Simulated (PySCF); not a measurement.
Gas-phase reaction: 2 AlCl + NH3 + 2 H → AlCl2NH2 + AlH3

Computed with PySCF (xtb for GFN2) and rigid-rotor harmonic-oscillator thermochemistry at 1 bar. † marks an energy on the PBE0/def2-TZVP geometry and frequencies; other levels use their own. CCSD(T) freezes the core. 6-31G* has spherical d functions here. Open shells (unrestricted): H (multiplicity 2); the rest are closed-shell singlets. GFN2 has no spin-polarisation term. B3LYP is the form with VWN-RPA correlation. AlCl2NH2, AlH3: computed as isolated molecules; such fragments, hydroxides, amides, oligomers or adducts are transient or little studied in the gas. CCSD(T) isn't extrapolated to the basis-set limit; its ΔH°(298 K) is -622.5 kJ in def2-SVP and -640.9 kJ in def2-TZVPP. The harmonic model lacks anharmonicity and excited electronic states, which grow with temperature; levels with a mode under 35 cm⁻¹ are left out.

| level | ΔE electronic, kJ | ΔH°(298 K), kJ | ΔS°(298 K), J/K | ΔG°(1600 K), kJ |
|---|---|---|---|---|
| B3LYP/6-31G* | -639 | -623 | -347 | -67 |
| BLYP/def2-TZVP† | -616 | -600 | -347 | -43 |
| CCSD(T)/def2-SVP† | -639 | -622 | -347 | -66 |
| CCSD(T)/def2-TZVPP† | -657 | -641 | -347 | -84 |
| GFN2-xTB | -1010 | -999 | -340 | -459 |
| PBE/def2-SVP | -634 | -619 | -345 | -67 |
| PBE/def2-TZVP† | -619 | -603 | -347 | -47 |
| PBE0/def2-QZVP† | -642 | -626 | -347 | -70 |
| r2SCAN/def2-TZVP† | -690 | -674 | -347 | -117 |
ΔH° is lowest at GFN2-xTB and highest at BLYP/def2-TZVP†. No reference value is set beside these.
